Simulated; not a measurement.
This concerns the energy of the free B5 sheet (cell A) over B (R-3m). Reaction: 5 B (R-3m) → cell A. A negative value means that the right-hand side lies lower. The value is per atom of the right-hand side.

Cell A: a sheet of composition B5, 5 atoms, rectangular cell of 2.93 × 5.07 Å (14.8 Å²), symmetry Pmmm, 0.0 Å thick under 16 Å of vacuum, in-plane vectors relaxed; planes from bottom to top: B5, all atoms in one plane; a model cell; spin state with PBE: no moments, k-point mesh 12×8×1.
```xyz
5
Lattice="2.9269 0.0000 0.0000 0.0000 5.0665 0.0000 0.0000 0.0000 16.0000" Properties=species:S:1:pos:R:3 pbc="T T T"
B      0.0000     1.6585     8.0000
B      0.0000     3.4080     8.0000
B      1.4634     0.8236     8.0000
B      1.4634     2.5332     8.0000
B      1.4634     4.2429     8.0000
```

Reference: B (R-3m), 12 atoms in the cell, k-point mesh 8×8×8 on the run's own vectors. Conventional cell: a = 4.8989 Å, b = 4.8989 Å, c = 12.5462 Å, α = 90.00°, β = 90.00°, γ = 120.00°.

Plane-wave PAW calculations with the program, its default PAW set, cutoff 420 eV. The structures are at rest with PBE. Neutral cells; Fermi-Dirac smearing of at most 0.05 eV in the solids, energies taken to zero width. A dispersion term (D3(BJ), or D4 for r2SCAN) was computed beside these levels and is taken off wherever the name lacks it. Nuclei at rest; no vibrational terms. The structures are the rest points that the relaxations reached, not proven lowest. Cell A has symmetry Pmmm and got no random move, so less symmetric positions, which may lie lower, weren't tried.

Give the value at the level PBE.

446 meV/atom, for 5 B (R-3m) → cell A.
